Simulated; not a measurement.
The gradient vanishes at this geometry of Zn(acac)2 (point group D2d).

```xyz
29

Zn     0.0011     0.0013    -0.0006
C      1.7854     0.8258     3.7738
C      0.7964     0.8332     2.6247
C     -0.3876     1.5884     2.7679
C     -1.4162     1.7138     1.8092
C     -2.6135     2.5788     2.1512
O     -1.4362     1.1617     0.6624
O      1.1210     0.1442     1.6047
H      2.1323     1.8488     3.9931
H      1.3115     0.4392     4.6909
H      2.6473     0.1965     3.5161
H     -0.5200     2.1270     3.7086
H     -3.3306     2.5633     1.3201
H     -3.1065     2.2156     3.0676
H     -2.2980     3.6179     2.3413
C     -0.7389    -3.6939    -1.9775
C     -0.2702    -2.2749    -1.7217
C      0.3859    -1.5899    -2.7673
C      0.8893    -0.2722    -2.7121
C      1.5666     0.2888    -3.9472
O      0.8293     0.5061    -1.7067
O     -0.5110    -1.8082    -0.5622
H      0.1131    -4.3416    -2.2414
H     -1.2313    -4.0885    -1.0791
H     -1.4443    -3.7229    -2.8240
H      0.5164    -2.1303    -3.7072
H      1.8987     1.3168    -3.7524
H      2.4355    -0.3291    -4.2270
H      0.8743     0.2843    -4.8050
```
Charge 0, spin multiplicity 1.

Problem. Is this stationary point a minimum or a saddle point for B3LYP (VWN5)/def2-SVP, restricted? Give the evidence from the Hessian.

Solution. Saddle of order 4, 104i, 104i, 98i, 98i cm⁻¹. Harmonic wavenumbers (cm⁻¹): 104i, 104i, 98i, 98i, 35, 35, 37, 138, 138, 140, 159, 159, 159, 163, 244, 253, 280, 280, 283, 399, 399, 444, 467, 569, 570, 593, 593, 662, 662, 695, 698, 806, 806, 931, 931, 941, 942, 1026, 1026, 1028, 1028, 1028, 1029, 1032, 1032, 1216, 1216, 1296, 1298, 1365, 1365, 1379, 1379, 1431, 1431, 1434, 1434, 1449, 1449, 1450 (the lowest ones). The lowest imaginary mode moves mainly H28, H29, H23, H25, H27. Stepping along it and relaxing lowers the energy by 9.98 kJ/mol: the bonds are kept (that point against this one: another conformation, C–C–C–H torsions 0° against 0/58/59°), and the point group is then D2d (minimum).
